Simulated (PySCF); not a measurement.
Gas-phase reaction: 2 AlCl3.NH3 + AlH3 = N2 + 3 AlHCl2 + 6 H

Energies from PySCF, thermal terms from the rigid-rotor harmonic-oscillator model, ideal gas at 1 bar. † marks an energy on the PBE0/def2-TZVP geometry and frequencies; other levels use their own. MP2 and CCSD(T) freeze the core. 6-31G* has spherical d functions here. Open shells (unrestricted): H (multiplicity 2); the rest are closed-shell singlets. B3LYP is the form with VWN-RPA correlation. Adducts (AlCl3.NH3) have no counterpoise correction, and HF, PBE, BLYP, B3LYP and PBE0 lack dispersion. AlH3, AlHCl2: computed as isolated molecules; such fragments, hydroxides, amides, oligomers or adducts are transient or little studied in the gas. MP2 isn't extrapolated to the basis-set limit; its ΔH°(298 K) is 1525.7 kJ in def2-SVP and 1600.5 kJ in def2-TZVPP. CCSD(T) isn't extrapolated to the basis-set limit. The harmonic model lacks anharmonicity and excited electronic states, which grow with temperature; levels with a mode under 35 cm⁻¹ are left out. Soft modes under 120 cm⁻¹ make the harmonic entropy rough for AlCl3.NH3.

```tsv
level	ΔE electronic, kJ	ΔH°(298 K), kJ	ΔS°(298 K), J/K	ΔG°(1400 K), kJ
B3LYP/def2-TZVP†	1794	1635	794	472
CCSD(T)/def2-SVP†	1738	1580	794	417
HF/6-31G*	1455	1284	799	110
MP2/def2-TZVPP†	1759	1600	794	438
PBE0/def2-SVP†	1816	1658	794	495
r2SCAN/def2-TZVP†	1826	1667	794	504
```
ΔH° is lowest at HF/6-31G* and highest at r2SCAN/def2-TZVP†. No reference value is set beside these.
